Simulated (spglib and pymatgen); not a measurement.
The cell below is in an arbitrary setting: basis, origin, orientation and order of atoms are not standard.

```xyz
32
Lattice="3.1215 5.1558 -4.1492 -6.0130 3.8811 1.5242 -12.1007 1.3580 11.8226" Properties=species:S:1:pos:R:3 pbc="T T T"
B     -9.4871     6.8239     5.7859
B    -10.1709     3.8566     7.7693
B     -7.8103     1.3517     7.3305
B     -4.6745     8.0481     0.6447
B    -12.8030     6.3612     7.8453
B     -8.6828     7.3592     4.2499
B     -8.5945     2.6513     6.4055
B     -7.8600     6.0046     3.3422
B     -4.8898     1.8790     3.7564
B     -4.9701     4.9784     2.3043
B    -12.0571     2.8648    11.0858
B    -14.6955     5.3587    11.1554
B     -9.2816     5.0761     5.7551
B     -4.4802     3.3550     2.7345
B     -4.1680     5.2320     0.7015
B     -7.9389     6.0540     5.1999
B     -1.6571     6.9695    -2.2105
B     -8.2914     4.5150     4.3672
B     -3.4932     2.8150     1.2966
B      1.0674     2.6295    -1.6923
B     -6.3546     6.2146     2.4072
B     -0.2431     3.2686    -0.7220
B    -12.2569     7.5572     8.9994
B     -3.4356     5.8919     2.1240
B     -3.3046     6.8204     0.5615
B     -0.9636     5.6792    -1.2888
C     -8.9686     4.0811     7.0378
C    -15.9061     5.1308    11.8914
C    -11.3710     3.7458     8.5299
C    -13.4873     5.4683    10.3890
Li   -11.6247     7.9708     6.3530
Li     1.9792     4.9761    -3.4172
```

Problem. What is the symmetry of this crystal? Give space group, standard cell and sites.

Solution. Orthorhombic, point group mm2, Pearson symbol oI64; the primitive cell holds 32 atoms. Sites, in one of the equivalent choices of origin:

Space group Imm2 (No. 44); a = 5.6773 Å, b = 10.8283 Å, c = 8.0427 Å, α = β = γ = 90.00°

```json
[
 {"atom": "Li", "site": "2b", "symmetry": "mm2", "x": "0.0000", "y": "0.5000", "z": "0.3055"},
 {"atom": "Li", "site": "2a", "symmetry": "mm2", "x": "0.0000", "y": "0.0000", "z": "0.6755"},
 {"atom": "B", "site": "4d", "symmetry": "m..", "x": "0.0000", "y": "0.4159", "z": "0.0079"},
 {"atom": "B", "site": "8e", "symmetry": "1", "x": "0.2522", "y": "0.1800", "z": "0.4441"},
 {"atom": "B", "site": "8e", "symmetry": "1", "x": "0.2572", "y": "0.1779", "z": "0.0479"},
 {"atom": "B", "site": "8e", "symmetry": "1", "x": "0.3360", "y": "0.3182", "z": "0.3360"},
 {"atom": "B", "site": "8e", "symmetry": "1", "x": "0.1651", "y": "0.3185", "z": "0.1550"},
 {"atom": "B", "site": "4d", "symmetry": "m..", "x": "0.0000", "y": "0.0824", "z": "0.9847"},
 {"atom": "B", "site": "4d", "symmetry": "m..", "x": "0.0000", "y": "0.1757", "z": "0.1739"},
 {"atom": "B", "site": "2b", "symmetry": "mm2", "x": "0.5000", "y": "0.0000", "z": "0.1321"},
 {"atom": "B", "site": "4d", "symmetry": "m..", "x": "0.5000", "y": "0.1754", "z": "0.3189"},
 {"atom": "B", "site": "2a", "symmetry": "mm2", "x": "0.0000", "y": "0.0000", "z": "0.3574"},
 {"atom": "C", "site": "4d", "symmetry": "m..", "x": "0.0000", "y": "0.1315", "z": "0.3647"},
 {"atom": "C", "site": "4d", "symmetry": "m..", "x": "0.5000", "y": "0.1324", "z": "0.1245"}
]
```

The structure is the DFT-relaxed one (GGA, GGA+U or r2SCAN) of Materials Project entry mp-638070. Analysis: spglib and pymatgen, 0.01 Å.
